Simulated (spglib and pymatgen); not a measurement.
Zr$_{6}$Ga$_{2}$Fe in P-62m

```cif
data_FeGa2Zr6
_chemical_formula_sum 'Zr6 Ga2 Fe1'
_space_group_name_H-M_alt 'P-62m'
_space_group_IT_number 189
_space_group_name_Hall 'P -6 -2'
_cell_length_a 7.84661
_cell_length_b 7.84661
_cell_length_c 3.35402
_cell_angle_alpha 90.000
_cell_angle_beta 90.000
_cell_angle_gamma 120.000
loop_
_atom_site_label
_atom_site_type_symbol
_atom_site_symmetry_multiplicity
_atom_site_Wyckoff_symbol
_atom_site_fract_x
_atom_site_fract_y
_atom_site_fract_z
_atom_site_occupancy
Zr1 Zr 3 g 0.75061 0.75061 0.50000 1
Zr2 Zr 3 f 0.00000 0.59746 0.00000 1
Ga1 Ga 2 d 0.33333 0.66667 0.50000 1
Fe1 Fe 1 a 0.00000 0.00000 0.00000 1
```

### Question
How many optical modes are there at Γ, of which symmetry, and which show in IR and Raman spectra?

### Answer
Point group -6m2, 9 atoms in the primitive cell, 27 modes. Γ = 2A1' + 2A2' + 7E' + A1'' + 4A2'' + 2E''. Acoustic: E' + A2''. IR active: 6E' + 3A2''. Raman active: 2A1' + 6E' + 2E''. Silent: 2A2' + A1''. (Labels as in phonopy's character tables, standard setting.)

Structure: Materials Project mp-1080526, relaxed with DFT. Worked out with spglib and pymatgen to 0.01 Å.
